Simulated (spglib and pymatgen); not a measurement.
Space group P6₃ (No. 173); a = b = 5.015 Å, c = 8.571 Å, α = β = 90.00°, γ = 120.00°

```tsv
atom	site	symmetry	x	y	z
K	2a	3..	0.0000	0.0000	0.4981
Li	2b	3..	0.6667	0.3333	0.3027
Be	2b	3..	0.3333	0.6667	0.1957
F	6c	1	0.0389	0.3734	0.2517
F	2b	3..	0.3333	0.6667	0.0145
```

### Question
Generate every atomic position in the conventional cell.

### Answer
14 atoms, in fractional coordinates:

```json
[
 {"atom": "K", "x": "0.0000", "y": "0.0000", "z": "0.4981"},
 {"atom": "K", "x": "0.0000", "y": "0.0000", "z": "0.9981"},
 {"atom": "Li", "x": "0.3333", "y": "0.6667", "z": "0.8027"},
 {"atom": "Li", "x": "0.6667", "y": "0.3333", "z": "0.3027"},
 {"atom": "Be", "x": "0.3333", "y": "0.6667", "z": "0.1957"},
 {"atom": "Be", "x": "0.6667", "y": "0.3333", "z": "0.6957"},
 {"atom": "F", "x": "0.0389", "y": "0.3734", "z": "0.2517"},
 {"atom": "F", "x": "0.3345", "y": "0.9611", "z": "0.2517"},
 {"atom": "F", "x": "0.3734", "y": "0.3345", "z": "0.7517"},
 {"atom": "F", "x": "0.6266", "y": "0.6655", "z": "0.2517"},
 {"atom": "F", "x": "0.6655", "y": "0.0389", "z": "0.7517"},
 {"atom": "F", "x": "0.9611", "y": "0.6266", "z": "0.7517"},
 {"atom": "F", "x": "0.3333", "y": "0.6667", "z": "0.0145"},
 {"atom": "F", "x": "0.6667", "y": "0.3333", "z": "0.5145"}
]
```

The structure is the DFT-relaxed one (GGA, GGA+U or r2SCAN) of Materials Project entry mp-6253. By spglib and pymatgen, symprec 0.01 Å.
